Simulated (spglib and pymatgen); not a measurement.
## CuClF10 in P2₁/c

Space group P2₁/c (No. 14); a = 4.377 Å, b = 8.826 Å, c = 8.112 Å, α = 90.00°, β = 97.14°, γ = 90.00°

```tsv
atom	site	symmetry	x	y	z
Cu	2a	-1	0.0000	0.0000	0.0000
Cl	2d	-1	0.5000	0.0000	0.5000
F	4e	1	0.3297	0.6062	0.1229
F	4e	1	0.2856	0.3584	0.0389
F	4e	1	0.7519	0.4511	0.1546
F	4e	1	0.0311	0.6662	0.3854
F	4e	1	0.2377	0.4074	0.3744
```

Task: Decompose the zone-centre vibrations into irreducible representations and say which are IR or Raman active.

Result: Point group 2/m, 24 atoms in the primitive cell, 72 modes. Γ = 15Ag + 15Bg + 21Au + 21Bu. Acoustic: Au + 2Bu. IR active: 20Au + 19Bu. Raman active: 15Ag + 15Bg. Silent: none. (Labels as in phonopy's character tables, standard setting.)

Structure: Materials Project mp-29279, relaxed with DFT. Analysis: spglib and pymatgen, 0.01 Å.
